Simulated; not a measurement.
# Converging the k-point mesh: RuSi (R3, 8 atoms in the cell)

```
RuSi
1.0
    4.68590     0.00000     0.00000
    0.00000     4.68590     0.00000
    0.00000     0.00000     4.68590
Si Ru
4 4
Direct
  0.16200   0.33800   0.66200
  0.66200   0.16200   0.33800
  0.84416   0.84416   0.84416
  0.33800   0.66200   0.16200
  0.87200   0.62800   0.37200
  0.37200   0.87200   0.62800
  0.12800   0.12800   0.12800
  0.62800   0.37200   0.87200
```

Method: PBEsol, default PAW files made with PBE (plane waves).

Base settings: basis.ecutwfc = 30.9 Ry; kpoints.mp_grid.grid = 5 5 5; hamiltonian.xc = pbesol; hamiltonian.pseudopotentials = {kind: paw} (the program's default PAW files); scf.occupations.method = fermi_dirac; scf.occupations.width = 0.0007 Ry.

The second cell is the first with its lattice scaled by 0.98.

Only quantities that move along the ladder and can be compared are tabulated.

The count of work is k-points × plane waves × bands × iterations; it is no time. Core times come from one kind of shared machine, to one figure; runs under 30 s give none.

The starting cell has typed, rounded lattice constants, without a prior relaxation at this level. Its lattice was rescaled by up to half a per cent. One atom was moved a little off its site on purpose. Spin polarisation is off. The program's pressure includes its estimate of the finite-basis (Pulay) stress.

```tsv
kpoints.mp_grid.grid	free energy less the last step's (meV/atom)	energy of the compressed cell less the first (meV/atom)	pressure (GPa)	largest difference of a force vector from the last step's (eV/Å)	gap on the mesh (eV)	count of work / last	core time / last (rough)
1 1 1	519.28	86.85	8.69	0.926	1.103	0.0021	–
2 2 2	23.08	52.56	2.23	0.075	0.434	0.0070	–
3 3 3	-6.38	48.95	1.52	0.040	0.422	0.011	–
4 4 4	-0.64	49.38	1.60	0.009	0.201	0.025	–
5 5 5	-0.07	49.38	1.60	0.001	0.230	0.040	–
6 6 6	0.04	49.39	1.60	0.001	0.226	0.070	–
7 7 7	0.00	49.40	1.60	0.000	0.246	0.11	–
8 8 8	0.01	49.39	1.60	0.000	0.201	0.16	0.2
9 9 9	0.00	49.39	1.60	0.000	0.191	0.22	0.3
10 10 10	0.00	49.39	1.60	0.000	0.191	0.30	0.3
11 11 11	0.00	49.39	1.60	0.000	0.204	0.40	0.5
13 13 13	0.00	49.39	1.60	0.000	0.185	0.65	0.7
14 14 14	0.00	49.39	1.60	0.000	0.187	0.82	1
15 15 15	0.00	49.39	1.60	0.000	0.187	1.0	1
```

Coarsest kpoints.mp_grid.grid that holds the free energy within 1 meV/atom of the last step, with all finer ones: 4 4 4, at 0.025 of the last step's count of work; the step before is off by 6.4 meV/atom.

Coarsest kpoints.mp_grid.grid that holds the energy of the compressed cell less the first within 2 meV/atom of the last step, with all finer ones: 3 3 3, at 0.011 of the last step's count of work; the step before is off by 3.2 meV/atom.

Coarsest kpoints.mp_grid.grid that holds the pressure within 0.1 GPa of the last step, with all finer ones: 3 3 3, at 0.011 of the last step's count of work; the step before is off by 0.62 GPa.

The energy difference between the two cells stays within 1 meV/atom of the last step's from 3 3 3 on, the total only from 4 4 4 on: much of the error is common to both cells and cancels.

The gap on the mesh jumps up and down from mesh to mesh; it is no smooth measure of convergence.

Keys are those of the program.
